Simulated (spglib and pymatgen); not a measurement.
**HoSe: one structure**

An unreduced description of a crystal follows.

```xyz
2
Lattice="-2.8540 2.8540 0.0000 -2.8540 -2.8540 0.0000 2.8540 5.7079 2.8540" Properties=species:S:1:pos:R:3 pbc="T T T"
Ho    -0.2557     2.2916     2.0155
Se    -0.2557     5.1456     2.0155
```

Q: Find the space group, the conventional cell and the occupied Wyckoff positions.

A: Cubic, point group m-3m, Pearson symbol cF8, rock salt structure; the primitive cell holds 2 atoms. Sites, in one of the equivalent choices of origin:

Space group Fm-3m (No. 225); a = 5.708 Å, b = 5.708 Å, c = 5.708 Å, α = 90.00°, β = 90.00°, γ = 90.00°

| atom | site | symmetry | x | y | z |
|---|---|---|---|---|---|
| Ho | 4a | m-3m | 0.0000 | 0.0000 | 0.0000 |
| Se | 4b | m-3m | 0.5000 | 0.5000 | 0.5000 |

Coordinates from mp-464 of the Materials Project (computed, not measured). Analysis: spglib and pymatgen, 0.01 Å.
